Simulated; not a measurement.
Eight cases of bond dissociation energy with Al to Br (electronic energies, kcal/mol), geometries: B3LYP-D3(BJ)/def2-TZVP. Functionals by the program in def2-TZVPD; columns hold the difference against the high level (AFQMC by cisd_afqmc): A = CCSD(T)/CBS(cc-pV(T+d)Z,cc-pV(Q+d)Z) + [CCSDT(Q) - CCSD(T)]/cc-pV(D+d)Z + core + X2C; B = CCSD(T)/CBS(cc-pVQZ,cc-pV5Z) + [CCSDT(Q) - CCSD(T)]/cc-pV5Z + [CCSDTQ - CCSDT(Q)]/cc-pVTZ; C = CCSD(T)/CBS(cc-pVTZ,cc-pVQZ) + [CCSDT(Q) - CCSD(T)]/cc-pVDZ; D = CCSD(T)/CBS(cc-pVTZ,cc-pVQZ) + [CCSDT(Q) - CCSD(T)]/cc-pVTZ. The cases were drawn at random from those of this class that have a high level and all functionals, leaving out states under which another spin lies or may lie. Left out are anions, K, Ca, elements past Kr, ionisation of Li, Na and Mg, pi-pi* triplets of linear molecules and other triplets made from a closed-shell parent. Runs that doubt their state, and full CI more than 15 mEh from coupled cluster, are set aside; a case stays where another high level and all functionals remain. AFQMC serves as high level only in triple zeta or larger, with a steady walk, a bar under 0.8 kcal/mol and agreement with other high levels or trials where they ran; where none ran, an unstable determinant or (outside 3d species) a high T1 diagnostic also bars it, so strongly correlated cases are thinned. No case was kept or dropped by the size of a functional's miss. Each difference is the functional minus the high level; affinities count positive where energy is released, gaps as the second state minus the first. Open shells are spin-unrestricted; no spin-orbit coupling. Cores are frozen in correlated methods (noble-gas shells, and filled d and f shells in the p block). Rows without X2C or -DK are non-relativistic. CBS(X,Y): correlation extrapolated as X^-3, Hartree-Fock from the larger set (Q,5: extrapolated as (X+1)exp(-9√X)). A bracket is a step between two methods taken in the basis named. Functionals run without relativity, which enters their misses. '+ core + X2C': CCSD(T) terms for core correlation (cc-pwCVTZ, 1s frozen past Ne) and scalar relativity (cc-pVTZ-DK). Where a partner has so few electrons that a lower coupled-cluster level is exact, that level stands in. Spin-orbit terms, left out, reach several kcal/mol for Br and I, and more for heavier atoms. The restricted determinant of C2H2Cl2 (Cl/C=C/Cl, singlet) is unstable towards broken spin symmetry in at least one set run. The UHF reference of C2H2Cl ([H]/[C]=C\Cl, doublet) is spin-contaminated (<S^2> up to 0.20 over the pure value in the sets run). The UHF reference of C2H2F ([H]/[C]=C/F, doublet) is spin-contaminated (<S^2> up to 0.18 over the pure value in the sets run).

| case | level | value | PBE | r2SCAN | PBE0 |
|---|---|---|---|---|---|
| CCl4 (tetrachloromethane, SMILES ClC(Cl)(Cl)Cl) → CCl3 (SMILES Cl[C](Cl)Cl, doublet) + Cl (doublet) | A | 70.2 | -2.9 | -5.9 | -5.7 |
| Ge2H6 (SMILES [GeH3][GeH3]) → Ge2H5 (SMILES [GeH2][GeH3], doublet) + H (doublet) | D | 86.7 | -3.7 | -2.6 | -3.0 |
| C3H8S (methylsulfanylethane, SMILES CCSC) → C2H5S (SMILES CC[S], doublet) + CH3 (SMILES [CH3], doublet) | A | 78.6 | -2.0 | -6.9 | -3.6 |
| H2Se (SMILES [SeH2]) → HSe (SMILES [SeH], doublet) + H (doublet) | B | 85.3 | -1.3 | -1.2 | -2.3 |
| CCl3F (trichloro(fluoro)methane, SMILES FC(Cl)(Cl)Cl) → F (doublet) + CCl3 (SMILES Cl[C](Cl)Cl, doublet) | A | 107.2 | 0.6 | -4.4 | -5.5 |
| C3H5Cl (SMILES C/C=C/Cl) → CH3 (SMILES [CH3], doublet) + C2H2Cl (SMILES [C](=C/Cl)/[H], doublet) | A | 109.1 | -2.6 | -8.8 | -2.8 |
| C2H2BrF (SMILES F/C=C\Br) → C2H2F (SMILES [H]/[C]=C/F, doublet) + Br (doublet) | C | 86.4 | 1.3 | -2.6 | -1.3 |
| C2H2Cl2 ((E)-1,2-dichloroethene, SMILES Cl/C=C/Cl) → Cl (doublet) + C2H2Cl (SMILES [H]/[C]=C\Cl, doublet) | A | 97.1 | 0.8 | -3.8 | -1.4 |

Over these rows, PBE: mean -1.2, mean absolute 1.9, median absolute 1.6, largest -3.7; r2SCAN: mean -4.5, mean absolute 4.5, median absolute 4.1, largest -8.8; PBE0: mean -3.2, mean absolute 3.2, median absolute 2.9, largest -5.7 kcal/mol. PBE lies above in 3 and below in 5 of the eight.
